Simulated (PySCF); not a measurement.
Gas-phase reaction: C + CH3C(CH3)2CH3 → 3 C2H4

Energies from PySCF, thermal terms from the rigid-rotor harmonic-oscillator model, ideal gas at 1 bar. Table values come from the NASA 1993 polynomials. † marks an energy on the PBE0/def2-TZVP geometry and frequencies; other levels use their own. MP2 and CCSD(T) freeze the core. 6-31G* has spherical d functions here. Open shells (unrestricted): C (multiplicity 3); the rest are closed-shell singlets. Spin-orbit splitting is ignored; it lowers the true energy and changes the entropy of C. B3LYP is the form with VWN-RPA correlation. MP2 isn't extrapolated to the basis-set limit. CCSD(T) isn't extrapolated to the basis-set limit. The table's entry may be an old estimate for CH3C(CH3)2CH3 (not checked at source).

```json
[
 {"level": "table", "ΔH°(298 K), kJ": "-392.2"},
 {"level": "B3LYP/6-31G*", "ΔH°(298 K), kJ": "[?]"},
 {"level": "B3LYP/def2-TZVP†", "ΔH°(298 K), kJ": "-437.1"},
 {"level": "CCSD(T)/def2-SVP†", "ΔH°(298 K), kJ": "-349.5"},
 {"level": "HF/6-31G*", "ΔH°(298 K), kJ": "-222.9"},
 {"level": "M06-2X/def2-TZVP†", "ΔH°(298 K), kJ": "[?]"},
 {"level": "MP2/def2-SVP†", "ΔH°(298 K), kJ": "-342.2"},
 {"level": "MP2/def2-TZVPP†", "ΔH°(298 K), kJ": "-368.9"},
 {"level": "PBE/def2-SVP", "ΔH°(298 K), kJ": "[?]"},
 {"level": "PBE0/def2-SVP†", "ΔH°(298 K), kJ": "-369.7"},
 {"level": "LDA/def2-TZVP†", "ΔH°(298 K), kJ": "[?]"},
 {"level": "ωB97M-V/def2-TZVP†", "ΔH°(298 K), kJ": "-384.2"}
]
```

Problem. What belongs in the gaps?

Solution. 
- B3LYP/6-31G*, ΔH°(298 K), kJ: -388.6
- M06-2X/def2-TZVP†, ΔH°(298 K), kJ: -384.5
- PBE/def2-SVP, ΔH°(298 K), kJ: -416.6
- LDA/def2-TZVP†, ΔH°(298 K), kJ: -413.5
